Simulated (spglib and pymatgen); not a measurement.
Space group I4/mmm (No. 139); a = b = 4.1453 Å, c = 15.4655 Å, α = β = γ = 90.00°

```
atom  site  symmetry       x       y       z
----  ----  --------  ------  ------  ------
Tl      4e       4mm  0.0000  0.0000  0.1253
Pd      4c      mmm.  0.0000  0.5000  0.0000
Pd      4d      -4m2  0.0000  0.5000  0.2500
Pd      4e       4mm  0.0000  0.0000  0.3743
```

### Question
Decompose the zone-centre vibrations into irreducible representations and say which are IR or Raman active.

### Answer
Point group 4/mmm, 8 atoms in the primitive cell, 24 modes. Γ = 2A1g + B1g + 3Eg + 4A2u + B2u + 5Eu. Acoustic: A2u + Eu. IR active: 3A2u + 4Eu. Raman active: 2A1g + B1g + 3Eg. Silent: B2u. (Labels as in phonopy's character tables, standard setting.)

### Question
Which tensor components does the point group allow?

### Answer
```
Property                                                                                Value
------------------------  -------------------------------------------------------------------
Point group                                                                             4/mmm
Centre of inversion                                                                       yes
Chiral (Sohncke) group                                                                     no
Spontaneous polarisation                                                            forbidden
Dielectric tensor                                       2 independent; non-zero ε11, ε22, ε33
Piezoelectric tensor                                                                 all zero
Elastic tensor            6 independent; non-zero C11, C12, C13, C22, C23, C33, C44, C55, C66
```

(Cartesian frame: a along x, b in the xy plane; Voigt indices.)

The structure is the DFT-relaxed one (GGA, GGA+U or r2SCAN) of Materials Project entry mp-1079938. Analysis: spglib and pymatgen, 0.01 Å.
